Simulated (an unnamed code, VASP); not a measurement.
# Cross-check of Ta2SiS2 between VASP and the unnamed code, part 2 of 2

Wanted: the spread between two codes on one cell, functional and k mesh. Of the first pair: The structure shown is the start of the unnamed-code relaxation below; VASP solves that cell, so the two are compared at the walk's first step.

VASP 6.6.1 and the unnamed code.

So far: The structure; the unnamed code: relaxation, PBE; VASP: single point, PBE, start cell, pair 1.

## Step 3: VASP: single point, PBE, start cell, pair 1 (continued)

Level of this step: PBE; plane waves and PAW (Ta_pv, S, Si) (VASP).

Numbers of over 12 decimals in the logs are rounded to 6 here.

From OUTCAR (step 3):

```text
ion  position               nearest neighbor table
   1  0.667  0.667  0.339-   5 2.35   5 2.35   5 2.35   4 2.61   4 2.61   4 2.61   2 3.19   2 3.19
                             2 3.19
   2  0.333  0.333  0.269-   5 2.35   5 2.35   5 2.35   3 2.61   3 2.61   3 2.61   1 3.19   1 3.19
                             1 3.19
   3  0.667  0.667  0.221-   2 2.61   2 2.61   2 2.61
   4  0.333  0.333  0.386-   1 2.61   1 2.61   1 2.61
   5  0.000  0.000  0.304-   1 2.35   1 2.35   2 2.35   2 2.35   1 2.35   2 2.35

  LATTYP: Found a hexagonal cell.
 ALAT       =     3.4532856514
 C/A-ratio  =    10.2813336585

 Subroutine GETGRP returns: Found 12 space group operations
 (whereof  6 operations were pure point group operations)

The static configuration has the point symmetry C_3v.
 The point group associated with its full space group is D_3d.

 Found     12 irreducible k-points:

   k-points           NKPTS =     12   k-points in BZ     NKDIM =     12   number of bands    NBANDS=     25

   dimension x,y,z NGX =    24 NGY =   24 NGZ =  240
   dimension x,y,z NGXF=    48 NGYF=   48 NGZF=  480

   ENCUT  =  400.0 eV  29.40 Ry    5.42 a.u.   5.63  5.63 57.90*2*pi/ulx,y,z

   NELECT =      38.0000    total number of electrons

 k-points in reciprocal lattice and weights: Automatic mesh
   0.00000000  0.00000000  0.00000000       0.012
   0.11111111  0.00000000  0.00000000       0.074
   0.22222222  0.00000000  0.00000000       0.074
   0.33333333 -0.00000000  0.00000000       0.074
   0.44444444  0.00000000  0.00000000       0.074
   0.22222222  0.11111111  0.00000000       0.074
   0.33333333  0.11111111  0.00000000       0.148
   0.44444444  0.11111111  0.00000000       0.148
  -0.44444444  0.11111111  0.00000000       0.074
   0.44444444  0.22222222  0.00000000       0.074
  -0.44444444  0.22222222  0.00000000       0.148
  -0.33333333  0.33333333  0.00000000       0.025

 dipolmoment           0.000000      0.000000      0.000014 electrons x Angstroem

 average (electrostatic) potential at core
       1 -45.9274       2 -45.9275       3 -94.2616       4 -94.2614       5 -91.3234

 E-fermi :  -2.8297

 k-point     1 :       0.0000    0.0000    0.0000
  band No.  band energies     occupation
    ...
     15      -4.9621      2.00000
     16      -4.2040      2.00000
     17      -3.9317      2.00000
     18      -3.9317      2.00000
     19      -3.0608      1.98050
     20      -2.6608      0.06592
     21      -2.6608      0.06591
     22      -0.8691      0.00000
     23      -0.8691      0.00000
     24      -0.8091      0.00000
    ...

 k-point     2 :       0.1111    0.0000    0.0000
  band No.  band energies     occupation
    ...
     15      -4.8999      2.00000
     16      -4.6408      2.00000
     17      -4.2083      2.00000
     18      -3.9868      2.00000
     19      -3.4832      2.00000
     20      -2.5297      0.00494
     21      -2.2847      0.00004
     22      -1.1064      0.00000
     23      -0.9178      0.00000
     24      -0.7260      0.00000
    ...

 k-point     3 :       0.2222    0.0000    0.0000
  band No.  band energies     occupation
    ...
     15      -5.4693      2.00000
     16      -5.0040      2.00000
     17      -4.3643      2.00000
     18      -4.2906      2.00000
     19      -4.1097      2.00000
     20      -2.3047      0.00005
     21      -1.7322      0.00000
     22      -0.8211      0.00000
     23      -0.7737      0.00000
     24      -0.5996      0.00000
    ...

  Total        8.2760603      8.2760628      5.8216427      0.0000014      0.0000000      0.0000000
  in kB       36.1623567     36.1623679     25.4377460      0.0000060      0.0000000      0.0000000
  external PRESSURE =      32.5874902 kB  Pullay stress =       0.0000000 kB

  energy-cutoff  :      400.00
  volume of cell :      366.67
      direct lattice vectors                 reciprocal lattice vectors
     3.453285000  0.000000000  0.000000000     0.289579343 -0.167188734  0.000000000
     1.726643000  2.990633000  0.000000000     0.000000000  0.334377371  0.000000000
     0.000000000  0.000000000 35.504382000     0.000000000  0.000000000  0.028165537

 POSITION                                       TOTAL-FORCE (eV/Angst)
 -----------------------------------------------------------------------------------
      3.45329      1.99375     12.02901        -0.000000     -0.000000      5.305796
      1.72664      0.99688      9.54281         0.000000      0.000000     -5.305796
      3.45329      1.99375      7.85981        -0.000000      0.000000      1.252197
      1.72664      0.99688     13.71200         0.000000     -0.000000     -1.252197
      0.00000      0.00000     10.78591         0.000000      0.000000     -0.000000
 -----------------------------------------------------------------------------------
    total drift:                               -0.000000     -0.000000      0.001982

  FREE ENERGIE OF THE ION-ELECTRON SYSTEM (eV)
  ---------------------------------------------------
  free  energy   TOTEN  =       -38.9909656737 eV

  energy  without entropy=      -38.9786362603  energy(sigma->0) =      -38.98480097

 vacuum level on the upper side and lower side of the slab         2.816         2.816

 total charge
# of ion       s       p       d       tot
------------------------------------------
    1        0.308   6.214   2.456   8.978
    2        0.308   6.214   2.456   8.978
    3        1.361   2.293   0.000   3.655
    4        1.361   2.293   0.000   3.655
    5        0.840   1.224   0.000   2.063
--------------------------------------------------
tot          4.179  18.238   4.913  27.330

[... 3 further parts left out ...]
```

## Step 4: Side by side

Known differences besides the potentials themselves: the unnamed code cuts the interaction across the vacuum, VASP repeats the sheet with a dipole correction (LDIPOL); the data sets hold 42 valence electrons in the unnamed code (on its default PAW (the set named soft_2) files) and 38 in VASP; the cutoff is 420 eV in the unnamed code and 400 eV in VASP. Total energies have different zeros and are not compared.

Forces (eV/Å; atoms numbered as in POSCAR):

| atom | unnamed code x, y, z | VASP x, y, z |
| --- | --- | --- |
| Ta1 | 0.000, 0.000, 5.289 | 0.000, 0.000, 5.306 |
| Ta2 | 0.000, 0.000, -5.289 | 0.000, 0.000, -5.306 |
| S3 | 0.000, 0.000, 1.259 | 0.000, 0.000, 1.252 |
| S4 | 0.000, 0.000, -1.259 | 0.000, 0.000, -1.252 |
| Si5 | 0.000, 0.000, 0.000 | 0.000, 0.000, 0.000 |

The forces differ by 6.8 meV/Å r.m.s., which is 0.3 % of the r.m.s. force of 1.991 eV/Å (both taken over all components). Where the cell holds vacuum, a pressure given here is an average over it and none of the material.

## Step 5: unnamed code: relaxation, PBE

This run makes the geometry at which the two programs are then compared.

The structure compared here is the end of the unnamed-code relaxation.

This is the run of step 2 again, met here at its other cell.

## Step 6: VASP: single point, PBE, relaxed cell, pair 2

The same cell, functional, mesh and smearing now go to VASP, with its own data sets.

Contents of INCAR:

```
SYSTEM = Ta2SiS2
PREC = Accurate
ENCUT = 400
EDIFF = 1E-06
NELM = 120
ISMEAR = -1
SIGMA = 0.05
LREAL = .FALSE.
ALGO = Normal
GGA = PE
NBANDS = 25
LASPH = .TRUE.
LORBIT = 11
LWAVE = .FALSE.
LCHARG = .FALSE.
ISIF = 2
LDIPOL = .TRUE.
IDIPOL = 3
DIPOL = 0.5 0.5 0.304
LVHAR = .TRUE.
GGA_COMPAT = .FALSE.
NELMDL = -8
KPAR = 2
```

Contents of POSCAR:

```
Ta2SiS2
1.0
    3.5451986309     -0.0000000030      0.0000000000
    1.7725993180      3.0702320743      0.0000000000
    0.0000000000      0.0000000000     35.5043819058
Ta S Si
2 2 1
Direct
    0.6666666667      0.6666666667      0.3448255666
    0.3333333333      0.3333333333      0.2627563333
    0.6666666667      0.6666666667      0.2209835977
    0.3333333333      0.3333333333      0.3865983022
    0.0000000000      0.0000000000      0.3037909499
```

Contents of KPOINTS:

```
Automatic mesh
0
Gamma
9 9 1
0 0 0
```

PAW data sets: Ta_pv, S and Si (PBE family, release 64).

Run with:

```bash
> mpirun -np 2 vasp_std
```

The log of the run:

```text
[... set-up lines as in an earlier step ...]
 entering main loop
       N       E                     dE             d eps       ncg     rms          rms(c)
DAV:   1     0.223798047291E+03    0.22380E+03   -0.15850E+04   784   0.939E+02
DAV:   2    -0.193624377946E+02   -0.24316E+03   -0.23874E+03   793   0.222E+02
DAV:   3    -0.429669676877E+02   -0.23605E+02   -0.23477E+02   814   0.646E+01
DAV:   4    -0.435041957592E+02   -0.53723E+00   -0.53287E+00   749   0.112E+01
[...]
DAV:  25    -0.401967405061E+02   -0.33245E-05   -0.54299E-08   412   0.805E-04    0.324E-04
DAV:  26    -0.401967420198E+02   -0.15137E-05   -0.35216E-08   368   0.593E-04    0.274E-04
DAV:  27    -0.401967429241E+02   -0.90426E-06   -0.24720E-08   374   0.391E-04
   1 F= -.40196743E+02 E0= -.40189061E+02  d E =-.153631E-01
```

OUTCAR, selected parts (step 6):

```text
  Total        0.0110517      0.0110517      0.0343803     -0.0000000     -0.0000000     -0.0000000
  in kB        0.0458190      0.0458190      0.1425364     -0.0000000     -0.0000000     -0.0000000
  external PRESSURE =       0.0780582 kB  Pullay stress =       0.0000000 kB

 POSITION                                       TOTAL-FORCE (eV/Angst)
 -----------------------------------------------------------------------------------
      3.54520      2.04682     12.24282         0.000000     -0.000000      0.018472
      1.77260      1.02341      9.32900        -0.000000      0.000000     -0.018472
      3.54520      2.04682      7.84589         0.000000     -0.000000     -0.003002
      1.77260      1.02341     13.72593        -0.000000      0.000000      0.003002
      0.00000      0.00000     10.78591         0.000000     -0.000000     -0.000000
 -----------------------------------------------------------------------------------
    total drift:                               -0.000000     -0.000000      0.000081

  FREE ENERGIE OF THE ION-ELECTRON SYSTEM (eV)
  ---------------------------------------------------
  free  energy   TOTEN  =       -40.1967429241 eV

  energy  without entropy=      -40.1813798287  energy(sigma->0) =      -40.18906138

[... 1 part as in an earlier step ...]

[... 2 further parts left out ...]
[key lines of the parts left out:]
E-fermi :  -2.4116
```

## Step 7: Side by side

What differs besides the data sets and the points named for the pairs above, as far as they apply: the data sets hold 42 valence electrons in the unnamed code (on its default PAW (the set named soft_2) files) and 38 in VASP. Total energies have different zeros and are not compared.

The largest component of a force difference here is 10 meV/Å. Where the cell holds vacuum, a pressure given here is an average over it and none of the material.

## Step 8: What came out

| Property | Result |
| --- | --- |
| r.m.s. force difference (single point, PBE, start cell, pair 1) | 0.34 % of the r.m.s. force |
| r.m.s. force difference (single point, PBE, relaxed cell, pair 2) | 3.6 meV/Å |

The r.m.s. force difference is 3.6 meV/Å (single point, PBE, relaxed cell, pair 2), within the 12 meV/Å picked in this series as the mark of a large difference. The data sets hold unlike numbers of valence electrons (42 in the unnamed code and 38 in VASP), so part of the differences may come from the potentials. How closely two codes agree says nothing of how well the functional describes the real material.

[Lines on the potential files, build, host, timing and source positions are cut from VASP's logs without a mark.]

[Logs are printed without paths, hosts, clocks, repeated set-up lines and the standing remarks that a program may print on its own settings, such as how far it seeks lower states.]

[Hosts, paths, dates, database ids (printed as entryN), source tags and the programs' standing remarks are cut or masked in the printed files.]

[VASP runs that did not converge can be left out without a line of their own.]
